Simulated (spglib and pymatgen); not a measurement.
Li$_{4}$SiPt$_{3}$: a form to analyse

```yaml
crystal:
  lattice:
    - [3.49436, 2.01747, 5.50018]
    - [-3.49436, 2.01747, 5.50018]
    - [0.00000, -4.03493, 5.50018]
  atoms:
    - { symbol: Li, position: [0.27510, 0.27510, 0.27510] }
    - { symbol: Li, position: [0.72490, 0.72490, 0.72490] }
    - { symbol: Li, position: [0.55713, 0.84444, 0.34260] }
    - { symbol: Li, position: [0.34260, 0.55713, 0.84444] }
    - { symbol: Li, position: [0.84444, 0.34260, 0.55713] }
    - { symbol: Li, position: [0.65740, 0.15556, 0.44287] }
    - { symbol: Li, position: [0.15556, 0.44287, 0.65740] }
    - { symbol: Li, position: [0.44287, 0.65740, 0.15556] }
    - { symbol: Si, position: [0.89912, 0.89912, 0.89912] }
    - { symbol: Si, position: [0.10088, 0.10088, 0.10088] }
    - { symbol: Pt, position: [0.89188, 0.50000, 0.10812] }
    - { symbol: Pt, position: [0.10812, 0.89188, 0.50000] }
    - { symbol: Pt, position: [0.50000, 0.10812, 0.89188] }
    - { symbol: Pt, position: [0.26365, 0.00000, 0.73635] }
    - { symbol: Pt, position: [0.73635, 0.26365, 0.00000] }
    - { symbol: Pt, position: [0.00000, 0.73635, 0.26365] }
```

Task: Write the same structure as an XYZ file.

Result: 
```xyz
16
Lattice="3.4944 2.0175 5.5002 -3.4944 2.0175 5.5002 0.0000 -4.0349 5.5002" Properties=species:S:1:pos:R:3 pbc="T T T"
Li     0.0000     0.0000     4.5393
Li     0.0000     0.0000    11.9612
Li    -1.0040     1.4453     9.5932
Li    -0.7496    -1.5921     9.5932
Li     1.7536     0.1468     9.5932
Li     1.7536    -0.1468     6.9073
Li    -1.0040    -1.4453     6.9073
Li    -0.7496     1.5921     6.9073
Si     0.0000     0.0000    14.8360
Si     0.0000     0.0000     1.6646
Pt     1.3694     2.3718     8.2503
Pt    -2.7388     0.0000     8.2503
Pt     1.3694    -2.3718     8.2503
Pt    -2.5731    -0.4218    11.0004
Pt     1.6518     2.0175     5.5002
Pt     0.9213     2.4392    11.0004
```

The structure is the DFT-relaxed one (GGA, GGA+U or r2SCAN) of Materials Project entry mp-1105613. By spglib and pymatgen, symprec 0.01 Å.
